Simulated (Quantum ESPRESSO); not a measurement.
# Magnetic state of LiMnTe2 from several starts, part 2 of 2

Does LiMnTe2 prefer parallel or opposed moments, or none?

Quantum ESPRESSO 7.5; PBE; plane waves with GBRV 1.5 PBE potentials, no spin-orbit coupling.

So far, absolute magnetization (μB): step 2 (run 1 (ferro +)) 4.71.

## Step 3: Run 2, typed as antiferro q=(0,1/2,0) +−

The cell is doubled to 8 atoms to hold this order. The wavevector q is in fractions of the reciprocal vectors of the crystal's primitive cell, as the cells of these inputs are built from it; moments change sign between cells as cos(2π q·R).

Input file pw.py:

```python
from ase import Atoms
from ase.calculators.espresso import Espresso, EspressoProfile

atoms = Atoms(['Li', 'Li', 'Mn', 'Mn', 'Te', 'Te', 'Te', 'Te'],
    cell=[[4.24067594, 0.0, 0.0],
         [-4.24067594, 7.34506618, 0.0],
         [0.0, 0.0, 7.213493]],
    scaled_positions=[[0.0, 0.0, 0.796971],
         [0.0, 0.5, 0.796971],
         [0.33333333, 0.33333334, 0.34877],
         [0.33333333, 0.83333334, 0.34877],
         [0.33333333, 0.33333334, 0.997302],
         [0.33333333, 0.83333334, 0.997302],
         [0.66666667, 0.16666666, 0.509657],
         [0.66666667, 0.66666667, 0.509657]],
    pbc=True,
    magmoms=[0.0, 0.0, 4.5, -4.5, 0.0, 0.0, 0.0, 0.0])
input_data = {
    'control': {'calculation': 'scf', 'prefix': 'pwscf', 'outdir': './tmp', 'disk_io': 'nowf', 'tprnfor': True, 'tstress': True},
    'system': {'ecutwfc': 40.0, 'ecutrho': 280.0, 'nbnd': 41, 'occupations': 'smearing', 'smearing': 'fd', 'degauss': 0.00367493, 'nspin': 2},
    'electrons': {'conv_thr': 1.6e-08, 'electron_maxstep': 150, 'mixing_beta': 0.3},
}
atoms.calc = Espresso(
    profile=EspressoProfile(command='mpirun -n 2 pw.x -nk 2', pseudo_dir='pseudo'),
    pseudopotentials={'Te': 'te_pbe_v1.uspp.F.UPF', 'Li': 'li_pbe_v1.4.uspp.F.UPF', 'Mn': 'mn_pbe_v1.5.uspp.F.UPF'},
    input_data=input_data,
    kpts=(6, 3, 6),
    koffset=(0, 0, 0))
atoms.get_potential_energy()
energy = atoms.calc.results['free_energy']
print(f'free energy: {energy:.6f} eV')
print('site moments (muB):', atoms.get_magnetic_moments().round(3))
```

On the command line:

```bash
$ OMP_NUM_THREADS=1 python3 pw.py > pw.log
```

What it wrote:

```text
[banner, memory and clock lines left out]
free energy: -7585.604297 eV
site moments (muB): [ 0.006 -0.006  3.821 -3.822 -0.086  0.086 -0.023  0.023]

--- espresso.pwo ---
Program PWSCF v.7.5 starts

Warning: card &CELL ignored
Warning: card &FCP ignored
Warning: card &RISM ignored

     Message from routine setup:
     using ibrav=0 with symmetry is DISCOURAGED, use correct ibrav instead

     bravais-lattice index     =            0
     lattice parameter (alat)  =       8.0137  a.u.
     unit-cell volume          =    1516.2577 (a.u.)^3
     number of atoms/cell      =            8
     number of atomic types    =            4
     number of electrons       =        60.00
     number of Kohn-Sham states=           41
     kinetic-energy cutoff     =      40.0000  Ry
     charge density cutoff     =     280.0000  Ry
     scf convergence threshold =      1.6E-08
     mixing beta               =       0.3000
     number of iterations used =            8  plain     mixing
     Exchange-correlation= SLA  PW   PBE  PBE
                           (   1   4   3   4   0   0   0)

     celldm(1)=   8.013716  celldm(2)=   0.000000  celldm(3)=   0.000000
     celldm(4)=   0.000000  celldm(5)=   0.000000  celldm(6)=   0.000000

     crystal axes: (cart. coord. in units of alat)
               a(1) = (   1.000000   0.000000   0.000000 )
               a(2) = (  -1.000000   1.732051   0.000000 )
               a(3) = (   0.000000   0.000000   1.701024 )

     reciprocal axes: (cart. coord. in units 2 pi/alat)
               b(1) = (  1.000000  0.577350 -0.000000 )
               b(2) = (  0.000000  0.577350  0.000000 )
               b(3) = (  0.000000 -0.000000  0.587881 )

     PseudoPot. # 1 for Li read from file:
     li_pbe_v1.4.uspp.F.UPF
     Pseudo is Ultrasoft, Zval =  3.0

     PseudoPot. # 2 for Mn read from file:
     mn_pbe_v1.5.uspp.F.UPF
     Pseudo is Ultrasoft + core correction, Zval = 15.0

     PseudoPot. # 3 for Mn read from file:
     mn_pbe_v1.5.uspp.F.UPF
     Pseudo is Ultrasoft + core correction, Zval = 15.0

     PseudoPot. # 4 for Te read from file:
     te_pbe_v1.uspp.F.UPF
     Pseudo is Ultrasoft + core correction, Zval =  6.0

     atomic species   valence    mass     pseudopotential
     Li                3.00     6.94000     Li( 1.00)
     Mn               15.00    54.93804     Mn( 1.00)
     Mn1              15.00    54.93804     Mn( 1.00)
     Te                6.00   127.60000     Te( 1.00)

     Starting magnetic structure
     atomic species   magnetization
     Li              0.000
     Mn              0.300
     Mn1            -0.300
     Te              0.000

      2 Sym. Ops. (no inversion) found

   Cartesian axes

     site n.     atom                  positions (alat units)
         1        Li     tau(   1) = (   0.0000000   0.0000000   1.3556671  )
         2        Li     tau(   2) = (  -0.5000000   0.8660254   1.3556671  )
         3        Mn     tau(   3) = (  -0.0000000   0.5773503   0.5932663  )
         4        Mn1    tau(   4) = (  -0.5000000   1.4433757   0.5932663  )
         5        Te     tau(   5) = (  -0.0000000   0.5773503   1.6964350  )
         6        Te     tau(   6) = (  -0.5000000   1.4433757   1.6964350  )
         7        Te     tau(   7) = (   0.5000000   0.2886751   0.8669390  )
         8        Te     tau(   8) = (   0.0000000   1.1547005   0.8669390  )

     number of k points=    40  Fermi-Dirac smearing, width (Ry)=  0.0037
                       cart. coord. in units 2pi/alat
        k(    1) = (   0.0000000   0.0000000   0.0000000), wk =   0.0092593
        k(    2) = (   0.0000000   0.0000000   0.0979802), wk =   0.0185185
        k(    3) = (   0.0000000   0.0000000   0.1959604), wk =   0.0185185
        k(    4) = (   0.0000000   0.0000000  -0.2939405), wk =   0.0092593
        k(    5) = (   0.0000000   0.1924501   0.0000000), wk =   0.0185185
        [... 35 further k-points ...]

     Dense  grid:   119931 G-vectors     FFT dimensions: (  45,  90,  75)

     Smooth grid:    51845 G-vectors     FFT dimensions: (  36,  72,  60)

     Check: negative core charge=   -0.000011
     Generating pointlists ...
     new r_m :   0.2765 (alat units)  2.2162 (a.u.) for type    1
     new r_m :   0.2466 (alat units)  1.9763 (a.u.) for type    2
     new r_m :   0.2466 (alat units)  1.9763 (a.u.) for type    3
     new r_m :   0.2466 (alat units)  1.9763 (a.u.) for type    4

     Initial potential from superposition of free atoms

     starting charge      58.0975, renormalised to      60.0000
     Starting wfcs are   52 randomized atomic wfcs

     Self-consistent Calculation

     iteration #  1     ecut=    40.00 Ry     beta= 0.30
     Davidson diagonalization with overlap
     ethr =  1.00E-02,  avg # of iterations =  4.3

     total energy              =    -554.51169862 Ry
     estimated scf accuracy    <       8.97301369 Ry

     total magnetization       =    -0.00 Bohr mag/cell
     absolute magnetization    =     6.89 Bohr mag/cell

     iteration #  2     ecut=    40.00 Ry     beta= 0.30
     Davidson diagonalization with overlap
     ethr =  1.00E-02,  avg # of iterations =  4.7

     total energy              =    -554.00119506 Ry
     estimated scf accuracy    <      42.66566773 Ry

     total magnetization       =     0.00 Bohr mag/cell
     absolute magnetization    =     0.95 Bohr mag/cell

     [... further iterations left out ...]

     iteration # 16     ecut=    40.00 Ry     beta= 0.30
     Davidson diagonalization with overlap
     ethr =  4.94E-10,  avg # of iterations =  4.2

     negative rho (up, down):  2.730E-04 2.730E-04

     total energy              =    -557.53168110 Ry
     estimated scf accuracy    <       0.00000005 Ry

     total magnetization       =    -0.00 Bohr mag/cell
     absolute magnetization    =     8.96 Bohr mag/cell

     iteration # 17     ecut=    40.00 Ry     beta= 0.30
     Davidson diagonalization with overlap
     ethr =  8.55E-11,  avg # of iterations =  3.8

     negative rho (up, down):  2.730E-04 2.730E-04

     Magnetic moment per site  (integrated on atomic sphere of radius R)
     atom   1 (R=0.277)  charge=  2.3999  magn=  0.0055
     atom   2 (R=0.277)  charge=  2.3999  magn= -0.0055
     atom   3 (R=0.247)  charge= 13.1649  magn=  3.8214
     atom   4 (R=0.247)  charge= 13.1650  magn= -3.8215
     atom   5 (R=0.247)  charge=  2.6983  magn= -0.0858
     atom   6 (R=0.247)  charge=  2.6984  magn=  0.0858
     atom   7 (R=0.247)  charge=  2.7211  magn= -0.0229
     atom   8 (R=0.247)  charge=  2.7211  magn=  0.0229

     End of self-consistent calculation

     [... lines left out ...]
     the Fermi energy is     4.5492 ev

!    total energy              =    -557.53168121 Ry
     estimated scf accuracy    <       0.00000002 Ry
     smearing contrib. (-TS)   =      -0.00410001 Ry
     internal energy E=F+TS    =    -557.52758119 Ry

     The total energy is F=E-TS. E is the sum of the following terms:
     one-electron contribution =    -421.99871907 Ry
     hartree contribution      =     222.31373713 Ry
     xc contribution           =    -117.82956835 Ry
     ewald contribution        =    -240.01303090 Ry

     total magnetization       =    -0.00 Bohr mag/cell
     absolute magnetization    =     8.96 Bohr mag/cell

     convergence has been achieved in  17 iterations

     negative rho (up, down):  2.730E-04 2.730E-04

     Forces acting on atoms (cartesian axes, Ry/au):

     atom    1 type  1   force =     0.00000000   -0.00084362   -0.00136476
     atom    2 type  1   force =     0.00000000   -0.00084118   -0.00136533
     atom    3 type  2   force =     0.00000000   -0.00292251    0.01477994
     atom    4 type  3   force =     0.00000000   -0.00292264    0.01478023
     atom    5 type  4   force =     0.00000000   -0.00009949   -0.01277410
     atom    6 type  4   force =     0.00000000   -0.00009873   -0.01277163
     atom    7 type  4   force =     0.00000000    0.00386049   -0.00064207
     atom    8 type  4   force =     0.00000000    0.00386768   -0.00064228

     Total force =     0.028568     Total SCF correction =     0.000145

     Computing stress (Cartesian axis) and pressure

     negative rho (up, down):  2.730E-04 2.730E-04
          total   stress  (Ry/bohr**3)                   (kbar)     P=       -0.63
  -0.00004739  -0.00000000   0.00000000           -6.97       -0.00        0.00
   0.00000000  -0.00005858  -0.00000980            0.00       -8.62       -1.44
   0.00000000  -0.00000980   0.00009317            0.00       -1.44       13.71
```

Wall time 5.9 min (2 MPI ranks of Arm Neoverse V2, shared host); peak memory 1 GiB.

Spin moment in the atom's sphere by atom:

```csv
atom,spin moment in the atom's sphere (μB)
Li1,0.01
Li2,-0.01
Mn3,3.82
Mn4,-3.82
Te5,-0.09
Te6,0.09
Te7,-0.02
Te8,0.02
```

This step gave:

```
smearing term TS       : 0.05578 eV
pressure               : -0.0628 GPa
magnetization          : 0 μB
absolute magnetization : 8.964 μB
final state            : antiferromagnetic
```

## Step 4: Start 3: no spin polarisation

Input file pw.py:

```python
from ase import Atoms
from ase.calculators.espresso import Espresso, EspressoProfile

atoms = Atoms(['Li', 'Mn', 'Te', 'Te'],
    cell=[[4.24067594, 0.0, 0.0],
         [-2.12033797, 3.67253309, 0.0],
         [0.0, 0.0, 7.213493]],
    scaled_positions=[[0.0, 0.0, 0.796971],
         [0.33333333, 0.66666667, 0.34877],
         [0.33333333, 0.66666667, 0.997302],
         [0.66666667, 0.33333333, 0.509657]],
    pbc=True)
input_data = {
    'control': {'calculation': 'scf', 'prefix': 'pwscf', 'outdir': './tmp', 'disk_io': 'nowf', 'tprnfor': True, 'tstress': True},
    'system': {'ecutwfc': 40.0, 'ecutrho': 280.0, 'nbnd': 23, 'occupations': 'smearing', 'smearing': 'fd', 'degauss': 0.00367493},
    'electrons': {'conv_thr': 8e-09, 'electron_maxstep': 150, 'mixing_beta': 0.3},
}
atoms.calc = Espresso(
    profile=EspressoProfile(command='mpirun -n 2 pw.x -nk 2', pseudo_dir='pseudo'),
    pseudopotentials={'Te': 'te_pbe_v1.uspp.F.UPF', 'Li': 'li_pbe_v1.4.uspp.F.UPF', 'Mn': 'mn_pbe_v1.5.uspp.F.UPF'},
    input_data=input_data,
    kpts=(6, 6, 6),
    koffset=(0, 0, 0))
atoms.get_potential_energy()
energy = atoms.calc.results['free_energy']
print(f'free energy: {energy:.6f} eV')
```

On the command line:

```bash
$ OMP_NUM_THREADS=1 python3 pw.py > pw.log
```

What it wrote:

```text
     [... lines left out ...]
free energy: -3791.101105 eV
--- espresso.pwo ---
Program PWSCF v.7.5 starts
     [... lines left out ...]
     number of atoms/cell      =            4
     [... lines left out ...]
     number of electrons       =        30.00
     number of Kohn-Sham states=           23
     kinetic-energy cutoff     =      40.0000  Ry
     charge density cutoff     =     280.0000  Ry
     scf convergence threshold =      8.0E-09
     [... lines left out ...]
      6 Sym. Ops. (no inversion) found
     [... lines left out ...]
     number of k points=    34  Fermi-Dirac smearing, width (Ry)=  0.0037
     [... lines left out ...]
     iteration # 15     ecut=    40.00 Ry     beta= 0.30
     [... lines left out ...]
     the Fermi energy is     4.8645 ev
!    total energy              =    -278.64081618 Ry
     estimated scf accuracy    <          7.2E-09 Ry
     smearing contrib. (-TS)   =      -0.00562598 Ry
     [... lines left out ...]
     convergence has been achieved in  15 iterations
     [... lines left out ...]
     Total force =     0.070070     Total SCF correction =     0.000148
     [... lines left out ...]
          total   stress  (Ry/bohr**3)                   (kbar)     P=      -53.41
     [... lines left out ...]
```

It took 36 s on 2 MPI ranks; peak memory 0.33 GiB; 71 s of CPU time.

Read from the output:

```
smearing term TS : 0.07655 eV
pressure         : -5.341 GPa
final state      : non-magnetic (no spin polarisation)
```

## Step 5: Energies of the orders

An order is kept where moments of 0.15 μB or more survive with the typed signs; meshes match where a doubled cell samples the same k points as the first cell.

Orders:

```csv
start,final state,typed order kept,energy over the lowest (meV a seeded atom),largest site moment (μB),net moment (μB a cell of the first run),mesh matched,CPU time (s)
ferro +,ferromagnetic,yes,0,3.89,4.072,yes,150.1
"antiferro q=(0,1/2,0) +-",antiferromagnetic,yes,39.46,3.821,0,yes,710
no spin polarisation,non-magnetic,-,1740,0,0,yes,70.92
```

## Step 6: Results

```json
{
  "lowest state found": "ferromagnetic (from ferro +)",
  "largest site moment": "3.89 μB",
  "next state with moments": "antiferromagnetic, 39.5 meV a seeded atom higher",
  "state without moments": "1740 meV a seeded atom higher"
}
```

In words: Forming the moments gains more than four times the spread of the orders, as local moments do. Only these 3 starts were compared; other wavevectors, canted and longer-period orders were not.

[Logs and program files are shortened in this print: banners, set-up blocks, solver, clock and traceback lines can be left out without a mark of their own.]

[Logs are printed without paths, hosts, clocks, repeated set-up lines and the standing remarks that a program may print on its own settings, such as how far it seeks lower states.]

[Hosts, paths, dates, database ids (printed as entryN), source tags and the programs' standing remarks are cut or masked in the printed files.]

[Where a cell is said to come from a database of computed structures, the database is the Materials Project.]
